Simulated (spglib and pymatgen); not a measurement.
Space group P2₁/c (No. 14); a = 8.2069 Å, b = 11.5575 Å, c = 11.6884 Å, α = 90.00°, β = 117.86°, γ = 90.00°

```csv
atom,site,symmetry,x,y,z
Cr,4e,1,0.4982,0.4997,0.3260
Cr,4e,1,0.4815,0.2158,0.4939
Te,4e,1,0.7079,0.0939,0.0674
Te,4e,1,0.2496,0.3228,0.2635
Te,4e,1,0.2503,0.1747,0.0711
Te,4e,1,0.2956,0.6160,0.0977
Te,4e,1,0.2047,0.0516,0.4024
Te,4e,1,0.7023,0.3838,0.2316
```

Question: Which reflections appear in the electron diffraction pattern down [111]?

Answer: one of each Friedel pair, out to 0.50 1/Å (kinematic intensities, thin crystal, no double diffraction; above 0.5 % of the strongest):

| hkl | g (1/Å) | d (Å) | I (%) |
|---|---|---|---|
| 0 1 -1 | 0.130 | 7.704 | 0.5 |
| 1 -1 0 | 0.163 | 6.145 | 4.5 |
| 2 0 -2 | 0.252 | 3.966 | 1.7 |
| 0 2 -2 | 0.260 | 3.852 | 0.6 |
| 2 -1 -1 | 0.261 | 3.838 | 8.5 |
| 1 -2 1 | 0.266 | 3.759 | 6.3 |
| 2 1 -3 | 0.305 | 3.280 | 1.0 |
| 3 -1 -2 | 0.376 | 2.662 | 0.9 |
| 0 3 -3 | 0.389 | 2.568 | 3.3 |
| 3 -2 -1 | 0.416 | 2.405 | 0.8 |
| 2 -3 1 | 0.421 | 2.373 | 25 |
| 3 1 -4 | 0.423 | 2.366 | 2.2 |
| 1 3 -4 | 0.432 | 2.317 | 4.4 |
| 3 -3 0 | 0.488 | 2.048 | 20 |
| 4 -1 -3 | 0.496 | 2.016 | 100 |
| 3 2 -5 | 0.498 | 2.008 | 0.5 |

Coordinates from mp-540922 of the Materials Project (computed, not measured). Analysis: spglib and pymatgen, 0.01 Å.
